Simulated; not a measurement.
Input file for the program: R-wB97X-V/def2-TZVPP on C2H6BBr (SMILES CCBBr), a point of a torsion scan.

Input for the program:
```yaml
crystal:
  periodic: [false, false, false]
  atoms:
    - {symbol: C, position_ang: [-0.64565443, 0.82315172, -0.38031420]}
    - {symbol: C, position_ang: [-0.51519316, -0.58504140, 0.21888110]}
    - {symbol: B, position_ang: [-1.81767988, -1.46169775, 0.27054298]}
    - {symbol: Br, position_ang: [-1.81447971, -3.04816551, 1.25212169]}
    - {symbol: H, position_ang: [-0.72221827, 1.56803153, 0.40815976]}
    - {symbol: H, position_ang: [-1.51895981, 0.90263551, -1.02164659]}
    - {symbol: H, position_ang: [0.23199422, 1.07590520, -0.97205068]}
    - {symbol: H, position_ang: [-0.01707402, -0.52388476, 1.19137945]}
    - {symbol: H, position_ang: [0.18813251, -1.15916363, -0.40302306]}
    - {symbol: H, position_ang: [-2.79410753, -1.18979375, -0.31822110]}
basis:
  gaussian:
    orbitals: def2-TZVPP
hamiltonian:
  xc: {name: wB97X-V}
scf: {lower_state_search: off}
```

It printed:

```
WARN dft: RAYON_NUM_THREADS=1 ignored (pool sized by the plan → 1); use --threads N
Functional definition: wB97X-V
these checks for a lower state are left out or cut short: stability, starts, cluster_reference, orbital_swaps, neighbouring_geometries, increment
integrals: 0.19 GiB planned
1296 factors; their error is unknown
integrals: 0.22 GiB planned
302 factors; integrals over basis functions are off by at most 3.0e-5 eV
mean field: 1.62 GiB planned
mean field evaluation 1: about -72885.4478 eV, gradient 3.9e1 eV
mean field evaluation 2: about -72887.1227 eV, gradient 2.8e1 eV
mean field evaluation 4: about -72888.9726 eV, gradient 9.6e-1 eV
mean field evaluation 8: about -72889.2443 eV, gradient 5.8e-1 eV
mean field evaluation 16: about -72889.2447 eV, gradient 4.6e-5 eV
mean field -72889.24467117 eV, -2678.6303355609 hartree, gradient 3.6e-6 eV, S^2 0.000000; 0 other end points of the search recorded, 0 dependent functions left out
reference -72889.24466921 eV, -2678.6303354891 hartree; 29, 29 occupied and 196, 196 virtual orbitals, 1296 factors
Total energy: -72889.24466921 eV, -2678.6303354891 hartree
Checks for a lower state left out: stability, starts, cluster_reference, orbital_swaps, neighbouring_geometries, increment
```

The run converged.

Cost: about 8 core-seconds (a rough figure).
